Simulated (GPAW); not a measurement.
# Converging the plane-wave cutoff: Li2O (I4mm, 3 atoms in the cell)

```
Li2O
1.0
    0.00000     2.29845     2.29845
    2.29845     0.00000     2.29845
    2.29845     2.29845     0.00000
Li O
2 1
Cartesian
  1.14922   1.14922   1.14922
  3.44767   3.44767   3.44767
  0.00000   0.00000   0.05000
```

Computed with LDA (Perdew-Wang 92), GPAW PAW datasets LDA (gpaw-data 1.0.1) (plane waves; GPAW 25.7.0).

Base settings: mode = pw; ecut = 900 eV; xc = LDA; kpts = 3 3 3; mesh shift (steps) = 0 0 0; occupations.name = fermi-dirac; occupations.width = 0.02 eV; nbands = -8; convergence.density = 1e-05 e/electron; convergence.energy = 1e-05 eV/electron.

The second cell is the first with its lattice scaled by 0.98.

The mesh stays at the base's, so the ladder's end is converged at best in this setting alone.

Only quantities that move along the ladder and can be compared are tabulated; the gap is left out on so coarse a mesh.

The count of work is k-points × plane waves × bands × iterations; it is no time. 

The starting cell has typed, rounded lattice constants, without a prior relaxation at this level. Its lattice was rescaled by up to half a per cent. One atom was moved a little off its site on purpose.

| ecut | free energy less the last step's (meV/atom) | energy of the compressed cell less the first (meV/atom) | pressure (GPa) | count of work / last |
|---|---|---|---|---|
| 315 eV | 1969.48 | 50.24 | -106.68 | 0.053 |
| 360 eV | 1154.02 | -36.86 | -74.28 | 0.053 |
| 405 eV | 606.52 | -28.28 | -46.82 | 0.078 |
| 450 eV | 309.77 | 4.80 | -28.57 | 0.085 |
| 495 eV | 162.30 | -0.76 | -17.82 | 0.11 |
| 540 eV | 81.54 | 4.50 | -11.01 | 0.13 |
| 630 eV | 17.70 | 2.11 | -4.45 | 0.13 |
| 720 eV | 3.58 | 2.82 | -2.48 | 0.20 |
| 810 eV | 0.96 | 2.73 | -1.97 | 0.18 |
| 900 eV | 0.65 | 2.72 | -1.88 | 0.21 |
| 990 eV | 0.55 | 2.73 | -1.88 | 0.26 |
| 1080 eV | 0.41 | 2.73 | -1.89 | 0.34 |
| 1215 eV | 0.21 | 2.73 | -1.89 | 0.40 |
| 1350 eV | 0.08 | 2.73 | -1.88 | 0.49 |
| 1575 eV | 0.01 | 2.73 | -1.87 | 0.62 |
| 1800 eV | 0.00 | 2.73 | -1.87 | 0.77 |
| 2160 eV | 0.00 | 2.73 | -1.87 | 1.0 |

Coarsest ecut that holds the energy of the compressed cell less the first within 0.5 meV/atom of the last step, with all finer ones: 720 eV, at 0.20 of the last step's count of work; the step before is off by 0.62 meV/atom.

Coarsest ecut that holds the free energy within 5 meV/atom of the last step, with all finer ones: 720 eV, at 0.20 of the last step's count of work; the step before is off by 18 meV/atom.

Coarsest ecut that holds the pressure within 1 GPa of the last step, with all finer ones: 720 eV, at 0.20 of the last step's count of work; the step before is off by 2.6 GPa.

The energy difference between the two cells stays within 1 meV/atom of the last step's from 630 eV on, the total only from 810 eV on: much of the error is common to both cells and cancels.

At the lowest cutoff the pressure lies 105 GPa under the last step's, the usual sign of Pulay stress in an incomplete plane-wave basis.
